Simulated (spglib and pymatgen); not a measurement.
**Pm$_{3}$Dy in P6₃/mmc**

```cif
data_Dy2Pm6
_chemical_formula_sum 'Pm6 Dy2'
_space_group_name_H-M_alt 'P63/mmc'
_space_group_IT_number 194
_space_group_name_Hall '-P 6c 2c'
_cell_length_a 7.40048
_cell_length_b 7.40048
_cell_length_c 5.78451
_cell_angle_alpha 90.000
_cell_angle_beta 90.000
_cell_angle_gamma 120.000
loop_
_atom_site_label
_atom_site_type_symbol
_atom_site_symmetry_multiplicity
_atom_site_Wyckoff_symbol
_atom_site_fract_x
_atom_site_fract_y
_atom_site_fract_z
_atom_site_occupancy
Pm1 Pm 6 h 0.16718 0.33436 0.25000 1
Dy1 Dy 2 d 0.66667 0.33333 0.25000 1
```

Question: Describe the stacking of atomic layers parallel to (110) and the surface mesh of an ideal cut.

Answer: Surface mesh 5.785 Å × 12.818 Å, angle 90.0°, area 74.15 Å². The stacking repeats (up to a lateral shift) every 3.700 Å. Layers (atoms within 0.1 Å grouped), per mesh:

| layer | height (Å) | atoms | gap to next (Å) |
|---|---|---|---|
| 1 | 0.01 | Pm4 | 1.85 |
| 2 | 1.86 | Dy2 Pm2 | 1.85 |

Structure: Materials Project mp-1186504, relaxed with DFT. Worked out with spglib and pymatgen to 0.01 Å.
